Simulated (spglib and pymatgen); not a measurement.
A powder of Nd2Zn17 is trigonal.

Simulated powder pattern, Cu Kα, λ = 1.54184 Å (kinematic, ideal powder, no thermal factors, no anomalous dispersion; the 18 strongest lines at most, above 1 %, up to 2θ = 90°):

```json
[
 {"2θ (°)": "28.60", "I/Imax (%)": "26"},
 {"2θ (°)": "33.52", "I/Imax (%)": "9.5"},
 {"2θ (°)": "34.71", "I/Imax (%)": "38"},
 {"2θ (°)": "35.96", "I/Imax (%)": "26"},
 {"2θ (°)": "40.30", "I/Imax (%)": "63"},
 {"2θ (°)": "40.59", "I/Imax (%)": "100"},
 {"2θ (°)": "41.40", "I/Imax (%)": "15"},
 {"2θ (°)": "41.47", "I/Imax (%)": "34"},
 {"2θ (°)": "41.69", "I/Imax (%)": "20"},
 {"2θ (°)": "45.57", "I/Imax (%)": "34"},
 {"2θ (°)": "58.53", "I/Imax (%)": "13"},
 {"2θ (°)": "59.20", "I/Imax (%)": "17"},
 {"2θ (°)": "66.21", "I/Imax (%)": "15"},
 {"2θ (°)": "73.25", "I/Imax (%)": "18"},
 {"2θ (°)": "75.05", "I/Imax (%)": "20"},
 {"2θ (°)": "87.08", "I/Imax (%)": "10"},
 {"2θ (°)": "87.85", "I/Imax (%)": "13"},
 {"2θ (°)": "88.82", "I/Imax (%)": "7.0"}
]
```

Index the lines and give the lattice centring and cell parameters.

Centring R, a = b = 8.953 Å, c = 13.064 Å, α = β = 90.00°, γ = 120.00°. Lines: 28.60° (1 1 -2 3), 33.52° (1 2 -3 2), 34.71° (3 0 -3 0), 35.96° (0 2 -2 4), 40.30° (2 2 -4 0), 40.59° (0 3 -3 3)+(3 0 -3 3), 41.40° (2 1 -3 4), 41.47° (0006), 41.69° (2 0 -2 5), 45.57° (2 2 -4 3), 58.53° (4 1 -5 3)+(1 4 -5 3), 59.20° (2 2 -4 6), 66.21° (3 3 -6 3), 73.25° (6 0 -6 0), 75.05° (0 3 -3 9)+(3 0 -3 9), 87.08° (4 4 -8 0), 87.85° (0 6 -6 6)+(6 0 -6 6), 88.82° (4 1 -5 9)+(1 4 -5 9). The structure behind the pattern has space group R-3m, hexagonal axes (No. 166); the lines alone need not fix it.

Coordinates from mp-30711 of the Materials Project (computed, not measured). By spglib and pymatgen, symprec 0.01 Å.
